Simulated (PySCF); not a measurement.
Computed properties of Si(Cl)2(Br)(Me) (CH3BrCl2Si), SMILES C[Si](Cl)(Cl)Br

Si(Cl)2(Br)(Me) (CH3BrCl2Si), SMILES C[Si](Cl)(Cl)Br. Geometry: TPSSh-D3(BJ)/def2-SVP. The values are those of a single conformer. All values are computed for the isolated molecule unless a solvent is named; none is compared with measurement here.

**Structure.** The optimised structure has Cs symmetry. All 18 harmonic modes at TPSSh-D3(BJ)/def2-SVP (PySCF) are real, so it is a minimum. With heavy atoms numbered as in [CH3:1][Si:2]([Cl:3])([Cl:4])[Br:5], the shortest bond between them is C1–Si2 at 1.857 Å and the longest Si2–Br5 at 2.219 Å.

**Vibrations.** The strongest infrared lines (harmonic, unscaled, degenerate partners summed) lie at 532 cm⁻¹ (129 km/mol, Si 56 %, Cl 31 %), 583 cm⁻¹ (126 km/mol, Si 56 %, Cl 36 %), 813 cm⁻¹ (87 km/mol, H 71 %, C 20 %, Si 8 %). The softest mode is at 130 cm⁻¹ and the zero-point energy is 26.3 kcal/mol.

**Electronic structure.** ωB97X/def2-TZVP (PySCF) places the frontier levels at -11.10 and 1.78 eV, a gap of 12.88 eV, and gives a dipole moment of 2.00 D and a mean polarisability of 76.7 bohr³. PBE/def2-TZVP (PySCF) at the same geometry gives -7.41 and -1.36 eV, so its gap is 6.83 eV narrower. An orbital gap is neither the optical nor the fundamental gap.

**Excitations.** TDA-PBE0/def2-SVPD (PySCF) has S1 at 6.73 eV (184 nm, f = 0.011, weak); the most intense of the 10 singlets computed lies at 7.46 eV (f = 0.05). T1 (TDA) is at 6.24 eV, 0.49 eV under S1. TDA-PBE/def2-SVPD (PySCF) puts S1 at 6.07 eV. No vertical singlet excitation falls in the visible range (under 3.1 eV).

**NMR.** GIAO shifts at KT2/pcSseg-1 (PySCF) (non-relativistic, atoms alike by connectivity averaged): ¹³C at 18.6 ppm against TMS; ¹H at 1.3 ppm against TMS; ²⁹Si at 54.3 ppm against TMS. Without spin–orbit terms, shifts of atoms bonded to Cl or Br come out too high.
